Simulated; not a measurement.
## FeO (Wuestite): electronic free energy of the static lattice less the lowest against volume, fitted and tested on a withheld row

System: FeO (Wuestite), 2 Fe and 2 O in the cell, space group R-3m. From the study “FeO (Wuestite): exchange against strain, a fit and a prediction”.

Method: PBEsol with U = 4.5 eV on Fe d; plane-wave spin-polarised DFT, collinear, PAW, exchange couplings from one run's states; PAW set soft_1. Settings shared by all rows: cutoff 420 eV, 6×12×12 k-mesh, Fermi-Dirac occupations, smearing width 0.05 eV, search for lower states off, 6×12×12 mesh for the sums, bands up to c44, PAW set soft 1, starting moments 3.4 -3.4 0 0 μB.

Each row is one run; the cell is scaled evenly and the fractional positions agree within 0.0002.

Computed values, one withheld (times on 4 threads of Intel Xeon 6975P-C (Granite Rapids), shared host):

| volume (Å³/atom) | electronic free energy of the static lattice less the lowest (meV/atom) | time |
| --- | --- | --- |
| 8.9067 | 111.7 | 3.4 min |
| 9.475 | 30.8 | 3.8 min |
| 9.768 | 9.7 | 4.2 min |
| 10.067 | 0.0 | 4.5 min |
| 10.683 | ? | 5 min |
| 11.324 | 54.8 | 4.8 min |

**Question.** Choose a law, fit it, and give the withheld electronic free energy of the static lattice less the lowest (volume = 10.683 Å³/atom).

**Law.** Energy against volume follows the Birch–Murnaghan form, which is a polynomial in the Eulerian strain: second order (which fixes B′ at 4), a parabola in t = (V/10.067)^(−2/3) − 1. In symbols, E = c0 + c1 t + c2 t², with electronic free energy of the static lattice less the lowest in meV/atom.

**Fit.** Least squares on 5 rows gives c0 = -0.19774, c1 = 231.314 and c2 = 12734.7.

| volume (Å³/atom) | t | computed | fit | computed − fit |
| --- | --- | --- | --- | --- |
| 8.9067 | 0.085064 | 111.7 | 111.63 | 0.07 |
| 9.475 | 0.041231 | 30.8 | 30.99 | -0.19 |
| 9.768 | 0.020304 | 9.7 | 9.75 | -0.05 |
| 10.067 | 0 | 0.0 | -0.20 | 0.20 |
| 11.324 | -0.075443 | 54.8 | 54.83 | -0.03 |

The slope vanishes at t = -0.009082, so the minimum lies at V = 10.067 × (1 + t)^(−3/2) = 10.21 Å³/atom. There B = V d²E/dV² = (4/9)(1 + t)² (d²E/dt²) / V = 174 GPa.

Shape and fractional positions are held, so this modulus can lie above that of a cell free to relax.

**Prediction.** At volume = 10.683 Å³/atom, t = -0.03882, so the law predicts 10.01 meV/atom. The computed value is 10.5 meV/atom, 0.49 above the prediction. The row lies between fitted rows, so this is an interpolation. The miss is 3.8 times the rms residual of the fit, 0.13.

[Hosts, paths, dates, database ids (printed as entryN), source tags and the programs' standing remarks are cut or masked in the printed files.]

[Where a cell is said to come from a database of computed structures, the database is the Materials Project.]
